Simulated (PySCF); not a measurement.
Highest occupied level (eV) of eight compounds of closed-shell metals: PBE beside ωB97X, computed with PySCF for isolated molecules in the bases named; differences from unrounded values. The eight are the first of their class met in an unordered collection, after screening for sound electronic states; none was chosen by its value. Each molecule has one DFT geometry for both levels.

```tsv
molecule	basis	ωB97X	PBE	difference
Ga(F)2(Cl)(OH2) (ClF₂GaH₂O), SMILES O.[Ga]([Cl])([F])[F] (of its parts, which are bonded in the computed structure), neutral, multiplicity 1	def2-TZVP	-11.74	-7.76	3.99
Ga(H)2(Et) (C2H7Ga), SMILES C[CH2][GaH2]	def2-TZVPD	-9.84	-6.33	3.51
C3H6AlNO, SMILES [CH3][Al]([CH3])[N]=C=O	def2-TZVP	-10.19	-6.54	3.65
CH3AlCl2S, SMILES C[S][Al]([Cl])[Cl]	def2-TZVP	-9.95	-6.41	3.54
CHAlF4O, SMILES [C]([Al]([F])[OH])(F)(F)F	def2-TZVP	-11.87	-7.78	4.09
Al(Me)(OMe)(SH) (C₂H₇AlOS), SMILES C[O][Al]([CH3])[SH]	def2-TZVP	-9.87	-6.21	3.66
GaH₃O₂Se, SMILES [OH][Ga]([OH])[SeH]	def2-TZVP	-9.79	-6.30	3.49
CH₆AlAsO, SMILES [O](C)[AlH][AsH2]	def2-TZVP	-9.34	-6.08	3.25
```

PBE lies below ωB97X in 0 and above it in 8 of the eight; the mean signed difference is 3.65 and the largest 4.09 eV.
